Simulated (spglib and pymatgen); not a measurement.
Total pair distribution g(r) of the ideal crystal, all pairs weighted alike, broadened by a Gaussian of σ = 0.08 Å:

```
r (Å) | g(r)
      1.9 |  0.00
      2.0 |  0.02
      2.1 | #### 0.36
      2.2 | ################### 1.81
      2.3 | ############################## 2.83
      2.4 | ####################### 2.18
      2.5 | ##################### 1.96
      2.6 | ################## 1.67
      2.7 | ################ 1.50
      2.8 | ############### 1.39
      2.9 | ############## 1.32
      3.0 | ############# 1.22
      3.1 | ######### 0.87
      3.2 | ##### 0.47
      3.3 | ### 0.24
      3.4 | # 0.13
      3.5 | #### 0.34
      3.6 | ############# 1.18
      3.7 | ################### 1.75
      3.8 | ############ 1.12
      3.9 | ####### 0.69
      4.0 | ####### 0.64
      4.1 | ######## 0.79
      4.2 | ########## 0.98
      4.3 | ################ 1.52
      4.4 | ################ 1.52
      4.5 | ########### 1.08
      4.6 | ####### 0.69
      4.7 | ######### 0.81
      4.8 | ############ 1.09
      4.9 | ######### 0.88
      5.0 | ###### 0.60
      5.1 | ######### 0.82
      5.2 | ########### 1.04
      5.3 | ########## 0.96
      5.4 | ########### 1.02
      5.5 | ############# 1.24
      5.6 | ############# 1.25
      5.7 | ############# 1.27
      5.8 | ################# 1.64
      5.9 | ################ 1.52
      6.0 | ############ 1.13
```

### Question
To which candidate does the pair distribution belong?
A. Nd2Fe12P7, P-6 (No. 174), a = b = 9.1783 Å, c = 3.6875 Å, α = β = 90.00°, γ = 120.00°
B. Nd2P7Rh12, P-3 (No. 147), a = b = 9.5610 Å, c = 3.8988 Å, α = β = 90.00°, γ = 120.00°
C. FePO4, P3₁21 (No. 152), a = b = 5.0492 Å, c = 11.2724 Å, α = β = 90.00°, γ = 120.00°
D. Sm(FeP3)4, Im-3 (No. 204), a = b = c = 7.7957 Å, α = β = γ = 90.00°

### Answer
A, Nd2Fe12P7, P-6 (No. 174), a = b = 9.1783 Å, c = 3.6875 Å, α = β = 90.00°, γ = 120.00°

Other candidates: Nd2P7Rh12, DFT-relaxed, Materials Project mp-1220487; FePO4, DFT-relaxed, Materials Project mp-19109; Sm(FeP3)4, DFT-relaxed, Materials Project mp-1105927.

Structure: Materials Project mp-510028, relaxed with DFT. Worked out with spglib and pymatgen to 0.01 Å.
